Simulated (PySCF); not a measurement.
Gas-phase reaction: 5 GeH₂ + 3 HF → 4 GeH₃ + GeHF₃

Computed with PySCF and rigid-rotor harmonic-oscillator thermochemistry at 1 bar. † marks an energy on the PBE0/def2-TZVP geometry and frequencies. Open shells (unrestricted): GeH₃ (multiplicity 2); the rest are closed-shell singlets. Ge: all electrons, no relativistic terms. GeH₂, GeH₃, GeHF₃: computed as isolated molecules; such fragments, hydroxides, amides, oligomers or adducts are transient or little studied in the gas.

PBE0/def2-QZVP† gives ΔH°(298 K) = -508 kJ.

What do ωB97X-V/def2-TZVP†, HF/def2-TZVP†, PBE0/def2-SVP† give?

ωB97X-V/def2-TZVP†: -518 kJ; HF/def2-TZVP†: -592 kJ; PBE0/def2-SVP†: -560 kJ. For scale, ΔH°(298 K) is -508 kJ at this level, -468 kJ at ωB97M-V/def2-TZVP†, and runs from -631 to -106 kJ over the 20 levels computed.
